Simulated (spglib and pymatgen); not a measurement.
# MnPS$_{3}$ structure problem

Space group C2/m (No. 12); a = 6.0762 Å, b = 10.5146 Å, c = 7.0529 Å, α = γ = 90.00°, β = 106.48°

| atom | site | symmetry | x | y | z |
|---|---|---|---|---|---|
| Mn | 4g | 2 | 0.0000 | 0.3332 | 0.0000 |
| P | 4i | m | 0.0538 | 0.0000 | 0.1622 |
| S | 8j | 1 | 0.2405 | 0.1613 | 0.2391 |
| S | 4i | m | 0.2564 | 0.5000 | 0.2391 |

Question: Which reflections appear in the electron diffraction pattern down [210]?

Answer: one of each Friedel pair, out to 0.82 1/Å (kinematic intensities, thin crystal, no double diffraction; above 0.5 % of the strongest):

```csv
hkl,g (1/Å),d (Å),I (%)
001,0.148,6.763,100
002,0.296,3.382,65
003,0.444,2.254,0.7
2 -4 0,0.512,1.952,0.5
2 -4 -2,0.541,1.849,2.2
2 -4 1,0.560,1.787,1.1
004,0.591,1.691,48
2 -4 -3,0.611,1.638,4.4
2 -4 2,0.638,1.566,8.4
2 -4 -4,0.705,1.418,3.8
2 -4 3,0.739,1.354,5.8
005,0.739,1.353,15
2 -4 -5,0.816,1.226,1.9
```

Structure: Materials Project mp-8613, relaxed with DFT. Analysis: spglib and pymatgen, 0.01 Å.
